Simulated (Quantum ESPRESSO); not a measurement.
```yaml
crystal:
  lattice:
    - [-3.50004, 3.50004, 4.90344]
    - [3.50004, -3.50004, 4.90344]
    - [3.50004, 3.50004, -4.90344]
  atoms:
    - { symbol: Rb, position: [0.25000, 0.75000, 0.50000] }
    - { symbol: Rb, position: [0.75000, 0.25000, 0.50000] }
    - { symbol: Rb, position: [0.50000, 0.50000, 0.00000] }
    - { symbol: Tl, position: [0.00000, 0.00000, 0.00000] }
    - { symbol: F, position: [0.00000, 0.69010, 0.69010] }
    - { symbol: F, position: [0.00000, 0.30990, 0.30990] }
    - { symbol: F, position: [0.69010, 0.00000, 0.69010] }
    - { symbol: F, position: [0.30990, 0.00000, 0.30990] }
    - { symbol: F, position: [0.23219, 0.23219, 0.00000] }
    - { symbol: F, position: [0.76781, 0.76781, 0.00000] }
```
The cell comes from the Materials Project (a computed structure). It is Rb3TlF6 in I4/mmm; whether this form has been observed was not checked. Stability against distortions was not tested.

A lattice sum over point charges, one formal value an element (Rb +1, Tl +3, F -1), with no Sternheimer factor, costs far less than a self-consistent run. Taken along the main axis of each site's self-consistent tensor, it gives:

```tsv
site	V along that axis, point charges (a.u.)
Rb1 (atoms 1, 2)	-0.022
Rb2 (atom 3)	-0.016
Tl (atom 4)	0.010
F1 (atoms 5, 6, 7, 8)	0.058
F2 (atoms 9, 10)	0.068
```

Q: How do the values of the PAW reconstruction of the field gradient on a scalar-relativistic PBE ground state (a modified build of Quantum ESPRESSO, JTH datasets) compare?

A: 
```json
[
 {"site": "Rb1", "Vzz, PAW (a.u.)": "-1.007", "PAW over point charges": "46"},
 {"site": "Rb2", "Vzz, PAW (a.u.)": "-1.067", "PAW over point charges": "67"},
 {"site": "Tl", "Vzz, PAW (a.u.)": "1.615", "PAW over point charges": "160"},
 {"site": "F1", "Vzz, PAW (a.u.)": "1.007", "PAW over point charges": "17"},
 {"site": "F2", "Vzz, PAW (a.u.)": "0.737", "PAW over point charges": "11"}
]
```
  Cores are frozen. Against all-electron runs on small test molecules, this scheme's |Vzz| missed by −6 to +4 % (−29 % in KF) on F. Rb, Tl had no test against all-electron runs. Spin–orbit coupling is left out, a limit on Tl.
